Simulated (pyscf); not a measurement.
A first-order saddle from PySCF, ωB97X-D3(BJ)/def2-SVP:

```xyz
10

O      0.7605    -0.7914    -0.3935
Si     0.6880     0.8543    -0.1189
Cl     0.0709     3.6994     0.3624
H      1.0013    -1.3613     0.3428
H      1.3421     1.1484     1.1694
H      1.0751     1.4952    -1.3807
N     -1.1207     1.2164     0.0909
H     -0.9706     2.3534     0.2347
H     -1.5599     0.7903     0.9090
H     -1.6842     1.0044    -0.7352
```
Charge 0, spin multiplicity 1.

Surface: singlet, charge 0. Lowest wavenumbers (cm⁻¹): 177i, 129, 194, 231, 254.

Problem. Name the species on either side of this saddle.

Solution. HO–SiH₂–Cl + NH₃ <-> H₂N–SiH₂–OH + HCl, a four-centre exchange read from left to right: Cl–Si, H–N broken and N–Si, Cl–H formed. At CCSD(T)/def2-TZVPP + ΔMP2(QZVPP) it lies +54.4 kJ/mol from the left side and +11.3 kJ/mol from the right (each side as separated species at their lowest minima found). On the reactant side the descent ends in an adduct with a N–Si contact (not fully relaxed), 19.5 kJ/mol under the separated species and 69.0 kJ/mol under the saddle at ωB97X-D3(BJ)/def2-TZVP. On the product side the descent ends in a complex, 27.2 kJ/mol under the separated species and 26.8 kJ/mol under the saddle at ωB97X-D3(BJ)/def2-TZVP. What is counted as formed (N–Si) is already present as a longer contact in the reactant adduct; forming that adduct is a step of its own. One saddle was located; it need not be the lowest between these sides. The CCSD(T) − MP2 part came from the unnamed code, without density fitting, on the same reference.
